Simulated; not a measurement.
# Convergence test for the (100) slab of Os (parent structure as set up here; 4 atoms in the cell)

```
CELL_PARAMETERS angstrom
      2.50679     0.00000     0.00000
      0.00000     2.50679     0.00000
      0.00000     0.00000    17.52030
ATOMIC_POSITIONS crystal
  Os 0.96507 0.02790 0.28369
  Os 0.03599 0.00311 0.43530
  Os 0.01108 0.99283 0.57228
  Os 0.98786 0.97616 0.70872
```

Method: PBE (plane waves, PAW).

The starting cell was generated: these elements placed on a structure prototype, without a prior relaxation; it need not be a known phase or ordering of this composition. The slab is cut from that crystal, and its faces are unrelaxed. Its atoms were displaced at random. Spin polarisation is off. In the base run, forces exceed 1 eV/Å.

Held fixed: kpoints.mp_grid.grid = 9 9 1; hamiltonian.xc = pbe; hamiltonian.pseudopotentials = {kind: paw} (the program's default PAW files); scf.occupations.method = gaussian; scf.occupations.width = 0.1 eV; efield.axis = 3; efield.dipole_correction = true.

ΔF is the free energy per atom less that of the last row (840 eV).

```tsv
basis.ecutwfc	ΔF (meV/atom)	largest force (eV/Å)	plane waves	iterations
170 eV	17683.5	5.042	569	11
210 eV	5026.2	1.722	737	9
250 eV	1260.6	2.062	1009	9
295 eV	176.8	2.449	1261	8
335 eV	22.5	2.395	1545	8
380 eV	4.1	2.395	1803	8
420 eV	2.9	2.395	2139	8
485 eV	0.91	2.395	2707	8
545 eV	0.23	2.395	3167	8
630 eV	0.12	2.395	3983	8
735 eV	0.04	2.395	5021	8
840 eV	0.00	2.395	6087	8
```

Energy within 5 meV/atom of the last row: from basis.ecutwfc = 380 eV on; the one before it is off by 23 meV/atom.

Largest force within 0.01 eV/Å of the last row: from basis.ecutwfc = 335 eV on; the one before it is off by 0.054 eV/Å. The value it settles on is 2.395 eV/Å at this level of theory and with the other settings as held.

Keys are those of the program.
